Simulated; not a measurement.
## 2,6-anthraquinone with thiolate ends, between Au (111) faces with adatoms

Aim: how well does this molecule conduct, and through which levels?

Method: DFT PBE, plane waves, PAW; relaxation of a junction, electrodes held but for their tips, in the first sound run; inputs show where later runs differ.

### 1. The starting structure

The cell holds 98 atoms: 74 Au, 2 S, 14 C, 2 O and 6 H. Its edges and angles: a = 8.825 Å, b = 8.825 Å, c = 34.432 Å, α = 90.0°, β = 90.0°, γ = 60.0°. Electrodes: Au (111) 3x3 face with an adatom; the apex atoms were set 13.152 Å apart; the free molecule is O=C1c2ccc(S)cc2C(=O)c2ccc(S)cc21. Regions: lower lead, 37 atoms (37 Au); bridge, 24 atoms (2 S, 14 C, 2 O and 6 H); upper lead, 37 atoms (37 Au). The structure is stacked along c, and the current runs across the ab planes.

### 2. Relaxing the junction

The bridge and the electrodes' tips relax, while 72 atoms stay at the lead's spacing, so that the ends still repeat as a lead.

Contents of input.yaml:

```yaml
crystal:
  lattice:
    - [8.8246926292, 0.0, 0.0]
    - [4.4123463146, 7.6424079975, 0.0]
    - [0.0, 0.0, 34.431629009]
  atoms:
    - { symbol: Au, position: [0.722222222, 0.722222222, 0.0] }
    - { symbol: Au, position: [0.722222222, 0.055555556, 0.0] }
    - { symbol: Au, position: [0.722222222, 0.388888889, 0.0] }
    - { symbol: Au, position: [0.055555556, 0.722222222, 0.0] }
    - { symbol: Au, position: [0.055555556, 0.055555556, 0.0] }
    - { symbol: Au, position: [0.055555556, 0.388888889, 0.0] }
    - { symbol: Au, position: [0.388888889, 0.722222222, 0.0] }
    - { symbol: Au, position: [0.388888889, 0.055555556, 0.0] }
    - { symbol: Au, position: [0.388888889, 0.388888889, 0.0] }
    - { symbol: Au, position: [0.833333333, 0.833333333, 0.069754966] }
    - { symbol: Au, position: [0.833333333, 0.166666667, 0.069754966] }
    - { symbol: Au, position: [0.833333333, 0.5, 0.069754966] }
    - { symbol: Au, position: [0.166666667, 0.833333333, 0.069754966] }
    - { symbol: Au, position: [0.166666667, 0.166666667, 0.069754966] }
    - { symbol: Au, position: [0.166666667, 0.5, 0.069754966] }
    - { symbol: Au, position: [0.5, 0.833333333, 0.069754966] }
    - { symbol: Au, position: [0.5, 0.166666667, 0.069754966] }
    - { symbol: Au, position: [0.5, 0.5, 0.069754966] }
    - { symbol: Au, position: [0.944444444, 0.944444444, 0.139509933] }
    - { symbol: Au, position: [0.944444444, 0.277777778, 0.139509933] }
    - { symbol: Au, position: [0.944444444, 0.611111111, 0.139509933] }
    - { symbol: Au, position: [0.277777778, 0.944444444, 0.139509933] }
    - { symbol: Au, position: [0.277777778, 0.277777778, 0.139509933] }
    - { symbol: Au, position: [0.277777778, 0.611111111, 0.139509933] }
    - { symbol: Au, position: [0.611111111, 0.944444444, 0.139509933] }
    - { symbol: Au, position: [0.611111111, 0.277777778, 0.139509933] }
    - { symbol: Au, position: [0.611111111, 0.611111111, 0.139509933] }
    - { symbol: Au, position: [0.055555556, 0.055555556, 0.209264899] }
    - { symbol: Au, position: [0.055555556, 0.388888889, 0.209264899] }
    - { symbol: Au, position: [0.055555556, 0.722222222, 0.209264899] }
[... 62 atom lines left out ...]
    - { symbol: Au, position: [0.944444444, 0.611111111, 0.930245034] }
    - { symbol: Au, position: [0.944444444, 0.944444444, 0.930245034] }
    - { symbol: Au, position: [0.944444444, 0.277777778, 0.930245034] }
    - { symbol: Au, position: [0.277777778, 0.611111111, 0.930245034] }
    - { symbol: Au, position: [0.277777778, 0.944444444, 0.930245034] }
    - { symbol: Au, position: [0.277777778, 0.277777778, 0.930245034] }
kpoints:
  mp_grid: { grid: [2, 2, 1] }
scf:
  occupations: { method: fermi_dirac, width: 0.1 }
hamiltonian:
  xc: pbe
relax:
  constraints:
    - { sites: [0, 1, 2, 3, 4, 5, 6, 7, 8, 9, 10, 11, 12, 13, 14, 15, 16, 17, 18, 19, 20, 21, 22, 23, 24, 25, 26, 27, 28, 29, 30, 31, 32, 33, 34, 35, 62, 63, 64, 65, 66, 67, 68, 69, 70, 71, 72, 73, 74, 75, 76, 77, 78, 79, 80, 81, 82, 83, 84, 85, 86, 87, 88, 89, 90, 91, 92, 93, 94, 95, 96, 97] }
  f_tol: 0.05
  max_steps: 35
```

Run with:

```sh
$ dft run input.yaml --threads 16 --pin off --max-ram 61440MiB --backend cuda --events-out ev --progress --plain --runs-dir out
```

Numbers of over 12 decimals in the logs are rounded to 6 here.

The log of the run:

```text
Warning: at least one further symmetry operation maps every atom of the structure, as the run holds it, onto an atom to within 4.21e-5 (fractional), and is not used: no operation is sought that the atoms, as the run holds them, miss by more than 2.00e-5, twice crystal.symmetry.tolerance (1.0e-5). The run uses 1 unitary operations. The run imposes no operation that its atoms and lattice do not hold. Figures that only  [...]
Engine: dft, aarch64-unknown-linux-gnu
Pseudopotentials: kind: paw
Pseudopotential: Au, paw, valence charge 19, recommended cutoff 420 eV (normal), Au.paw
Pseudopotential: S, paw, valence charge 6, recommended cutoff 420 eV (normal), S.paw
Pseudopotential: C, paw, valence charge 4, recommended cutoff 420 eV (normal), C.paw
Pseudopotential: O, paw, valence charge 6, recommended cutoff 420 eV (normal), O.paw
Pseudopotential: H, paw, valence charge 1, recommended cutoff 420 eV (normal), H.paw
Functional definition: PBE
  parameter kappa = 0.804
  parameter beta = 0.066725
  exchange = pbe_x(kappa = kappa, mu = beta*pi^2/3)
  correlation = pbe_c(beta = beta)
[...]
Crystal: 98 atoms, lattice volume = 2322.135 Å³
Basis set: ecut = 420 eV, 45493 PW (Γ), exchange–correlation on 120×120×480 points (8 copies of the dense FFT grid, shifted against one another)
Bands: 896, of which v1, the nominal top of the filled ones, is band 746 counted from 1 (745 counted from 0)
Symmetry: 1 space group operations
Space group: P1 (ITA 1), of the structure as read, at distance tolerance 1.3e-4 Å
k-points: 4
Non-local potential: Au, projectors of the file, l = 0: 3, l = 1: 2, l = 2: 2, l = 3: 1
Non-local potential: S, projectors of the file, l = 0: 2, l = 1: 2, l = 2: 2
Non-local potential: C, projectors of the file, l = 0: 2, l = 1: 2, l = 2: 1
Non-local potential: O, projectors of the file, l = 0: 2, l = 1: 2, l = 2: 1
Non-local potential: H, projectors of the file, l = 0: 2, l = 1: 1
PAW form: soft (Blöchl's): semilocal exchange-correlation on the pseudo side does not see the compensation charge
PAW one-centre angular grid: Au, 590 points (default); XC on 64 Gauss nodes
PAW one-centre angular grid: S, 110 points (default); XC on 64 Gauss nodes
PAW one-centre angular grid: C, 110 points (default); XC on 64 Gauss nodes
PAW one-centre angular grid: O, 110 points (default); XC on 64 Gauss nodes
PAW one-centre angular grid: H, 110 points (default); XC on 64 Gauss nodes
Initial density: superposition of atomic densities (neutral atoms: chi_scale 0, normalization atom), corrected by the library's trained network
Initial wavefunctions: pseudopotential atomic-orbital guess
[...]
Functional: x = pbe(κ = 0.804, μ = 0.219515), c = pbe(β = 0.066725)
SCF iter   1: F=—  HF=-979585.964054 eV  |F-HF|=—  |Δ(HF+E_count)|=         —  Δρ=4.63e-3  dr2=2.02e1  ethr=1.77e-3  ⟨swp⟩=6.0  Hψ=13632  notcnv=0  defer=146
preconditioner: auto → LDOS  [metal: Δε(μ)=0.099 eV  Ē_g=9.300 eV  σ=0.100 eV  W_gap=0.24  n_scr=674 (ndim 8)  ℏωp=23.1 eV  f_vac=0.322  D(μ)=40.29/eV (n_scr^D=228)  β→1.0]
SCF iter   2: F=—  HF=-979587.260151 eV  |F-HF|=—  |Δ(HF+E_count)|=    1.30e0  Δρ=3.33e-2  dr2=1.85e2  ethr=1.35e-3  ⟨swp⟩=2.0  Hψ=4178  notcnv=0  defer=421  recentre
[...]
SCF iter  13: F=-979585.410521 eV  HF=-979585.410525 eV  |F-HF|=3.90e-6  |Δ(HF+E_count)|=   6.38e-6  Δρ=9.14e-6  dr2=4.32e-6  ethr=4.19e-9  ⟨swp⟩=2.0  Hψ=9821  notcnv=0
SCF 1 converged in 13 iterations: F = -979585.410521 eV  dr2 = 4.32e-6
  greatest PAW one-centre occupation: 1.000 electrons in one spin orbital (limit 2), on the Au atom at site 32 (counted from 0), in its partial waves of l = 0
relax step   1: F+E_penalty+E_count = -979585.41052141 eV  Δ(F+E_penalty+E_count) = +0.000e0 eV  max|allowed force component| = 8.120e-1 eV/Å  Δτ_max = 0.0000 Å  (13 SCF iters, dr2 threshold 6.25e-5 eV, accepted)
[...]
relax step   3: F+E_penalty+E_count = -979585.67058385 eV  Δ(F+E_penalty+E_count) = -9.255e-2 eV  max|allowed force component| = 3.322e-1 eV/Å  Δτ_max = 0.0613 Å  (6 SCF iters, dr2 threshold 5.11e-5 eV, accepted)
[...]
relax step   5: F+E_penalty+E_count = -979585.69996599 eV  Δ(F+E_penalty+E_count) = -6.861e-3 eV  max|allowed force component| = 5.579e-2 eV/Å  Δτ_max = 0.0546 Å  (6 SCF iters, dr2 threshold 3.30e-6 eV, accepted)
[...]
relax step   7: F+E_penalty+E_count = -979585.71469272 eV  Δ(F+E_penalty+E_count) = -9.581e-3 eV  max|allowed force component| = 1.765e-1 eV/Å  Δτ_max = 0.1949 Å  (9 SCF iters, accepted)
[...]
relax step   9: F+E_penalty+E_count = -979585.72867994 eV  Δ(F+E_penalty+E_count) = -7.187e-3 eV  max|allowed force component| = 1.139e-1 eV/Å  Δτ_max = 0.0760 Å  (5 SCF iters, dr2 threshold 2.06e-5 eV, accepted)
[...]
relax step  11: F+E_penalty+E_count = -979585.74318323 eV  Δ(F+E_penalty+E_count) = -4.477e-3 eV  max|allowed force component| = 1.491e-1 eV/Å  Δτ_max = 0.1959 Å  (7 SCF iters, dr2 threshold 4.96e-6 eV, accepted)
[...]
relax step  13: F+E_penalty+E_count = -979585.75161491 eV  Δ(F+E_penalty+E_count) = -3.997e-3 eV  max|allowed force component| = 7.015e-2 eV/Å  Δτ_max = 0.0632 Å  (6 SCF iters, dr2 threshold 4.22e-6 eV, accepted)
[...]
relax step  15: F+E_penalty+E_count = -979585.75761595 eV  Δ(F+E_penalty+E_count) = -1.680e-3 eV  max|allowed force component| = 1.936e-1 eV/Å  Δτ_max = 0.0792 Å  (6 SCF iters, dr2 threshold 1.46e-5 eV, accepted)
[...]
relax step  17: F+E_penalty+E_count = -979585.76048276 eV  Δ(F+E_penalty+E_count) = -1.476e-3 eV  max|allowed force component| = 2.908e-2 eV/Å  Δτ_max = 0.0745 Å  (6 SCF iters, dr2 threshold 9.31e-6 eV, accepted)
[...]
relax step  19: F+E_penalty+E_count = -979585.76081255 eV  Δ(F+E_penalty+E_count) = -3.266e-4 eV  max|allowed force component| = 4.220e-2 eV/Å  Δτ_max = 0.0545 Å  (8 SCF iters, accepted)
[...]
- { symbol: C, position: [0.602469, 0.358036, 0.361080] }
    - { symbol: C, position: [0.740574, 0.389265, 0.369951] }
    - { symbol: C, position: [0.753069, 0.446043, 0.406753] }
    - { symbol: C, position: [0.628782, 0.472598, 0.435355] }
    - { symbol: C, position: [0.644338, 0.534241, 0.474411] }
    - { symbol: O, position: [0.763316, 0.563053, 0.482499] }
    - { symbol: C, position: [0.508714, 0.559627, 0.503660] }
    - { symbol: C, position: [0.521021, 0.616500, 0.540658] }
    - { symbol: C, position: [0.397500, 0.642007, 0.569162] }
    - { symbol: C, position: [0.259392, 0.610784, 0.560291] }
    - { symbol: C, position: [0.246906, 0.553990, 0.523490] }
    - { symbol: C, position: [0.371223, 0.527383, 0.494891] }
    - { symbol: C, position: [0.355749, 0.465602, 0.455845] }
    - { symbol: O, position: [0.236713, 0.436887, 0.447751] }
    - { symbol: C, position: [0.491293, 0.440352, 0.426586] }
    - { symbol: C, position: [0.478962, 0.383519, 0.389586] }
    - { symbol: S, position: [0.414043, 0.725686, 0.614498] }
    - { symbol: H, position: [0.837478, 0.367337, 0.347751] }
    - { symbol: H, position: [0.859337, 0.469991, 0.414295] }
    - { symbol: H, position: [0.628525, 0.640059, 0.546901] }
    - { symbol: H, position: [0.162486, 0.632716, 0.582490] }
    - { symbol: H, position: [0.140657, 0.530011, 0.515949] }
    - { symbol: H, position: [0.371475, 0.359930, 0.383345] }
    - { symbol: Au, position: [0.496644, 0.501348, 0.658326] }
    - { symbol: Au, position: [0.277778, 0.277777778, 0.720980] }
    - { symbol: Au, position: [0.277778, 0.611111111, 0.720980] }
    - { symbol: Au, position: [0.277778, 0.944444, 0.720980] }
    - { symbol: Au, position: [0.611111111, 0.277777778, 0.720980] }
    - { symbol: Au, position: [0.611111, 0.611111111, 0.720980] }
    - { symbol: Au, position: [0.611111, 0.944444, 0.720980] }
    - { symbol: Au, position: [0.944444, 0.277777778, 0.720980] }
    - { symbol: Au, position: [0.944444, 0.611111111, 0.720980] }
    - { symbol: Au, position: [0.944444, 0.944444, 0.720980] }
    - { symbol: Au, position: [0.388889, 0.388889, 0.790735] }
    - { symbol: Au, position: [0.388888889, 0.722222222, 0.790735] }
    - { symbol: Au, position: [0.388888889, 0.055556, 0.790735] }
    - { symbol: Au, position: [0.722222, 0.388889, 0.790735] }
    - { symbol: Au, position: [0.722222, 0.722222222, 0.790735] }
    - { symbol: Au, position: [0.722222, 0.055556, 0.790735] }
    - { symbol: Au, position: [0.055556, 0.388889, 0.790735] }
    - { symbol: Au, position: [0.055556, 0.722222222, 0.790735] }
    - { symbol: Au, position: [0.055556, 0.055556, 0.790735] }
    - { symbol: Au, position: [0.5, 0.500000, 0.860490] }
    - { symbol: Au, position: [0.500000, 0.833333, 0.860490] }
    - { symbol: Au, position: [0.500000, 0.166667, 0.860490] }
    - { symbol: Au, position: [0.833333, 0.500000, 0.860490] }
    - { symbol: Au, position: [0.833333, 0.833333, 0.860490] }
    - { symbol: Au, position: [0.833333, 0.166667, 0.860490] }
    - { symbol: Au, position: [0.166667, 0.500000, 0.860490] }
    - { symbol: Au, position: [0.166667, 0.833333, 0.860490] }
    - { symbol: Au, position: [0.166666667, 0.166667, 0.860490] }
    - { symbol: Au, position: [0.611111, 0.611111111, 0.930245034] }
    - { symbol: Au, position: [0.611111, 0.944444, 0.930245034] }
    - { symbol: Au, position: [0.611111111, 0.277777778, 0.930245034] }
    - { symbol: Au, position: [0.944444, 0.611111111, 0.930245034] }
    - { symbol: Au, position: [0.944444, 0.944444, 0.930245034] }
    - { symbol: Au, position: [0.944444, 0.277777778, 0.930245034] }
    - { symbol: Au, position: [0.277778, 0.611111111, 0.930245034] }
    - { symbol: Au, position: [0.277778, 0.944444, 0.930245034] }
    - { symbol: Au, position: [0.277778, 0.277777778, 0.930245034] }
```

Wall time 39 s (1 × NVIDIA GB200 with 16 threads of Arm Neoverse V2, shared host); peak memory 2 GiB.

Relaxation path:

| step | energy less that of the first step (eV) | largest force component (eV/Å) |
| --- | --- | --- |
| 1 | 0.0000 | 0.8120 |
| 2 | -0.1675 | 0.9040 |
| 3 | -0.2601 | 0.3322 |
| 4 | -0.2826 | 0.1564 |
| 5 | -0.2894 | 0.0558 |
| 6 | -0.2946 | 0.1056 |
| 7 | -0.3042 | 0.1765 |
| 8 | -0.3110 | 0.1591 |
| 9 | -0.3182 | 0.1139 |
| 10 | -0.3282 | 0.0984 |
| 11 | -0.3327 | 0.1491 |
| 12 | -0.3371 | 0.0984 |
| 13 | -0.3411 | 0.0702 |
| 14 | -0.3454 | 0.1693 |
| 15 | -0.3471 | 0.1936 |
| 16 | -0.3485 | 0.1367 |
| 17 | -0.3500 | 0.0291 |
| 18 | -0.3500 | 0.0294 |
| 19 | -0.3503 | 0.0422 |

The atoms that moved most (Å):

| atom | dx | dy | dz | length |
| --- | --- | --- | --- | --- |
| S38 | 1.262 | -0.654 | 0.013 | 1.422 |
| S55 | -1.262 | 0.654 | -0.013 | 1.421 |
| H56 | 1.046 | -0.056 | 0.461 | 1.145 |
| H59 | -1.046 | 0.056 | -0.461 | 1.145 |
| C39 | 0.907 | -0.338 | 0.057 | 0.970 |
| C47 | -0.907 | 0.338 | -0.057 | 0.970 |
| H61 | 0.686 | -0.569 | -0.333 | 0.951 |
| H58 | -0.685 | 0.569 | 0.333 | 0.951 |

This step gave:

```
energy at zero smearing : -979585.1313 eV
```

The largest force component on a free atom ends at 0.042 eV/Å, under the limit of 0.05. The apex atoms end 13.30 Å apart, and their nearest bridge atoms lie at 2.30 Å (Au–S) and 2.30 Å (Au–S).

(Continued in part 2 of 3.)

[Logs are printed without paths, hosts, clocks, repeated set-up lines and the standing remarks that a program may print on its own settings, such as how far it seeks lower states.]

[Hosts, paths, dates, database ids (printed as entryN), source tags and the programs' standing remarks are cut or masked in the printed files.]
